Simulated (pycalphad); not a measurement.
All values are pycalphad results on the COST 507 light-alloy database (1999) (1 atm), not direct measurements. These are 1990s assessments: newer ones move some temperatures and phases. Diffusion is slow at the low end, where real alloys seldom reach equilibrium.

Molar enthalpy of Fe-73.72Ti (wt.%) in equilibrium (SER reference):

```csv
T (°C),H (kJ/mol),phases
1877,70.97,liquid
1797,67.27,liquid
1717,63.57,liquid
1637,59.88,liquid
1557,56.19,liquid
1477,52.57,liquid
1397,49.06,liquid
1317,45.67,liquid
1237,42.42,liquid
1197,40.85,liquid
1157,38.23,liquid + bcc
1077,29.37,bcc + liquid
1037,26.66,bcc + FETI
997,25.12,bcc + FETI
917,22.16,bcc + FETI
837,19.31,bcc + FETI
757,16.57,bcc + FETI
677,13.92,bcc + FETI
597,11.35,bcc + FETI
517,4.96,hcp + FETI
437,2.58,hcp + FETI
357,0.26,hcp + FETI
277,-1.99,hcp + FETI
```

Cooling from 1197 °C to 1037 °C, across the freezing range, releases 14.2 kJ/mol, or 285 J/g. The slope is 39 J/(mol K) in the liquid and 38 J/(mol K) just below the solidus, where it includes any heat of precipitation. Liquidus 1176 °C, solidus 1076 °C. Changes were sought between steps of 40 K, so a narrower field can be missed.

Database names, with the compositions (at.%) that they take in these runs: FETI: Fe 50 Ti 50.
